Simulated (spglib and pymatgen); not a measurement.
**ScHO₂ structure problem**

Input:

```xyz
16
Lattice="10.3150 0.0000 0.0000 0.0000 3.2196 0.0000 0.0000 0.0000 4.7673" Properties=species:S:1:pos:R:3 pbc="T T T"
Sc     3.6694     0.8049     2.0383
Sc     6.6457     2.4147     2.7290
Sc     1.4882     2.4147     4.4220
Sc     8.8269     0.8049     0.3453
H      6.1120     0.8049     0.5434
H      4.2031     2.4147     4.2240
H      9.3606     2.4147     2.9271
H      0.9545     0.8049     1.8403
O      7.1601     0.8049     3.9024
O      3.1550     2.4147     0.8649
O      8.3125     2.4147     1.5187
O      2.0026     0.8049     3.2486
O      5.7738     0.8049     1.4731
O      4.5412     2.4147     3.2943
O      9.6987     2.4147     3.8567
O      0.6163     0.8049     0.9106
```

Q: What is the symmetry of this crystal? Give space group, standard cell and sites.

A: Orthorhombic, point group mmm, Pearson symbol oP16; the primitive cell holds 16 atoms. Sites, in one of the equivalent choices of origin:

Space group Pnma (No. 62); a = 10.3150 Å, b = 3.2196 Å, c = 4.7673 Å, α = β = γ = 90.00°

| atom | site | symmetry | x | y | z |
|---|---|---|---|---|---|
| Sc | 4c | .m. | 0.3557 | 0.2500 | 0.4276 |
| H | 4c | .m. | 0.0925 | 0.2500 | 0.3860 |
| O | 4c | .m. | 0.1941 | 0.2500 | 0.6814 |
| O | 4c | .m. | 0.0597 | 0.2500 | 0.1910 |

Coordinates from mp-625663 of the Materials Project (computed, not measured). Analysis: spglib and pymatgen, 0.01 Å.
